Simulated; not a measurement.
Job for Mg4, SMILES [Mg]12[Mg]3[Mg]1[Mg]23 (connectivity only; charge and spin as stated), neutral, multiplicity 1, PBE0-D3(BJ)/def2-TZVP.

Input for the program:
```yaml
crystal:
  periodic: [false, false, false]
  atoms:
    - {symbol: Mg, position_ang: [1.11396605, 1.11396605, 1.11396605]}
    - {symbol: Mg, position_ang: [-1.11396605, 1.11396605, -1.11396605]}
    - {symbol: Mg, position_ang: [-1.11396605, -1.11396605, 1.11396605]}
    - {symbol: Mg, position_ang: [1.11396605, -1.11396605, -1.11396605]}
basis:
  gaussian:
    orbitals: def2-TZVP
hamiltonian:
  xc: pbe0
  dispersion: d3bj
relax: {f_tol: 0.002, max_steps: 200}
```

Output:

```
WARN dft: RAYON_NUM_THREADS=1 ignored (pool sized by the plan → 1); use --threads N
Functional definition: PBE0
integrals: 0.09 GiB planned
1180 factors; integrals over basis functions are off by at most 3.0e-4 eV
mean field: 0.53 GiB planned
mean field evaluation 1: about -21766.0686 eV, gradient 6.9e0 eV
mean field evaluation 2: about -21766.0703 eV, gradient 6.0e0 eV
mean field evaluation 4: about -21766.2118 eV, gradient 1.7e-1 eV
mean field evaluation 8: about -21766.2288 eV, gradient 2.3e-3 eV
mean field -21766.22881943 eV, -799.8941554343 hartree, gradient 2.3e-5 eV, S^2 0.000000; 0 other end points of the search recorded, 0 dependent functions left out
the calculation of the forces begins
reference -21766.22884651 eV, -799.8941564293 hartree; 24, 24 occupied and 104, 104 virtual orbitals, 1180 factors
relax step   1: F+E_penalty+E_count = -21766.37106298 eV  Δ(F+E_penalty+E_count) = +0.000e0 eV  max|allowed force component| = 6.852e-2 eV/Å  Δτ_max = 0.0000 Å  (24 SCF iters, accepted)
these checks for a lower state are left out or cut short: starts, cluster_reference, orbital_swaps, neighbouring_geometries, increment
integrals: 0.09 GiB planned
1180 factors; integrals over basis functions are off by at most 3.1e-4 eV
mean field: 0.53 GiB planned
mean field evaluation 16: about -21766.2330 eV, gradient 4.3e-1 eV
mean field -21766.23376929 eV, -799.8943373382 hartree, gradient 1.8e-5 eV, S^2 0.000000; 0 other end points of the search recorded, 0 dependent functions left out
the calculation of the forces begins
reference -21766.23379632 eV, -799.8943383316 hartree; 24, 24 occupied and 104, 104 virtual orbitals, 1180 factors
relax step   2: F+E_penalty+E_count = -21766.37611731 eV  Δ(F+E_penalty+E_count) = -5.054e-3 eV  max|allowed force component| = 5.135e-2 eV/Å  Δτ_max = 0.0121 Å  (24 SCF iters, accepted)
these checks for a lower state are left out or cut short: starts, cluster_reference, orbital_swaps, neighbouring_geometries, increment
integrals: 0.09 GiB planned
1180 factors; integrals over basis functions are off by at most 3.5e-4 eV
mean field: 0.53 GiB planned
mean field -21766.23828191 eV, -799.8945031741 hartree, gradient 8.9e-6 eV, S^2 0.000000; 0 other end points of the search recorded, 0 dependent functions left out
the calculation of the forces begins
reference -21766.23830884 eV, -799.8945041635 hartree; 24, 24 occupied and 104, 104 virtual orbitals, 1180 factors
relax step   3: F+E_penalty+E_count = -21766.38135476 eV  Δ(F+E_penalty+E_count) = -5.237e-3 eV  max|allowed force component| = 1.263e-2 eV/Å  Δτ_max = 0.0363 Å  (29 SCF iters, accepted)
these checks for a lower state are left out or cut short: starts, cluster_reference, orbital_swaps, neighbouring_geometries, increment
integrals: 0.09 GiB planned
1180 factors; integrals over basis functions are off by at most 3.5e-4 eV
mean field: 0.53 GiB planned
mean field evaluation 32: about -21766.2387 eV, gradient 4.3e-4 eV
mean field -21766.23872279 eV, -799.8945193761 hartree, gradient 2.6e-5 eV, S^2 0.000000; 0 other end points of the search recorded, 0 dependent functions left out
the calculation of the forces begins
reference -21766.23874973 eV, -799.8945203662 hartree; 24, 24 occupied and 104, 104 virtual orbitals, 1180 factors
relax step   4: F+E_penalty+E_count = -21766.38163075 eV  Δ(F+E_penalty+E_count) = -2.760e-4 eV  max|allowed force component| = 1.386e-3 eV/Å  Δτ_max = 0.0072 Å  (23 SCF iters, accepted)
integrals: 0.09 GiB planned
1180 factors; integrals over basis functions are off by at most 3.5e-4 eV
mean field: 0.53 GiB planned
mean field -21766.23872279 eV, -799.8945193761 hartree, gradient 2.6e-5 eV, S^2 0.000000; 1 other end points of the search recorded, 0 dependent functions left out
the calculation of the forces begins
reference -21766.23874973 eV, -799.8945203662 hartree; 24, 24 occupied and 104, 104 virtual orbitals, 1180 factors
Total energy: -21766.38165769 eV, -799.8997721367 hartree
Atom 0 at     1.090149     1.090149     1.090149 Å, force    -0.001385    -0.001386    -0.001385 eV/Å
Atom 1 at    -1.090149     1.090149    -1.090149 Å, force     0.001385    -0.001386     0.001385 eV/Å
Atom 2 at    -1.090149    -1.090149     1.090149 Å, force     0.001386     0.001386    -0.001386 eV/Å
Atom 3 at     1.090149    -1.090149    -1.090149 Å, force    -0.001386     0.001386     0.001386 eV/Å
Dipole moment:    -0.000000    -0.000001    -0.000000 e Å
```

The run converged.
